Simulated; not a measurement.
A geometry relaxed with B3LYP-D3(BJ)/def2-TZVP, charge 0, multiplicity 2:

```xyz
9

Si    -2.0755    -0.4697     0.6781
Si     2.0775     0.5001     0.1170
H     -3.1134    -0.5144     1.7382
Ga     0.1786    -0.0514     1.5957
H      2.5470    -0.7642    -0.5139
H     -2.0638    -1.7929    -0.0041
H     -2.4793     0.5606    -0.3157
H      3.2168     1.0816     0.8704
H      1.7121     1.4504    -0.9673
```

Q: Write the SMILES of this molecule.

A: `[SiH3][Ga][SiH3]`
